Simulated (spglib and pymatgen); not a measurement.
Space group P6₃/mcm (No. 193); a = 9.032 Å, b = 9.032 Å, c = 6.612 Å, α = 90.00°, β = 90.00°, γ = 120.00°

| atom | site | symmetry | x | y | z |
|---|---|---|---|---|---|
| Er | 6g | m2m | 0.2506 | 0.2506 | 0.7500 |
| Er | 4d | 3.2 | 0.3333 | 0.6667 | 0.0000 |
| Cu | 2b | -3.m | 0.0000 | 0.0000 | 0.0000 |
| Pb | 6g | m2m | 0.3906 | 0.3906 | 0.2500 |

**Question.** Do the factor-group analysis of the Γ-point phonons.

**Answer.** Point group 6/mmm, 18 atoms in the primitive cell, 54 modes. Γ = 2A1g + 3A2g + B1g + 2B2g + 3E1g + 5E2g + 4A2u + 4B1u + 2B2u + 6E1u + 4E2u. Acoustic: A2u + E1u. IR active: 3A2u + 5E1u. Raman active: 2A1g + 3E1g + 5E2g. Silent: 3A2g + B1g + 2B2g + 4B1u + 2B2u + 4E2u. (Labels as in phonopy's character tables, standard setting.)

Structure: Materials Project mp-1213285, relaxed with DFT. (spglib and pymatgen; tolerance 0.01 Å.)
